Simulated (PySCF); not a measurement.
Gas-phase reaction: CH₃SH + C₃H₄ (propyne) = H₂S + C₄H₆ (butadiene)

Method: PySCF energies (xtb for GFN2) plus ideal-gas RRHO corrections (1 bar). † marks an energy on the PBE0/def2-TZVP geometry and frequencies; other levels use their own. CCSD(T) freezes the core. All species are closed-shell singlets. B3LYP is the form with VWN-RPA correlation. CCSD(T) isn't extrapolated to the basis-set limit.

LDA/def2-TZVP† gives ΔH°(298 K) = -83 kJ.

Question: What do B3LYP/def2-TZVP†, CCSD(T)/def2-SVP†, GFN2-xTB give?

Answer: B3LYP/def2-TZVP†: -76 kJ; CCSD(T)/def2-SVP†: -86 kJ; GFN2-xTB: -44 kJ. For scale, ΔH°(298 K) is -83 kJ at this level, -69 kJ at ωB97M-V/def2-TZVP†, and runs from -87 to -44 kJ over the 20 levels computed.
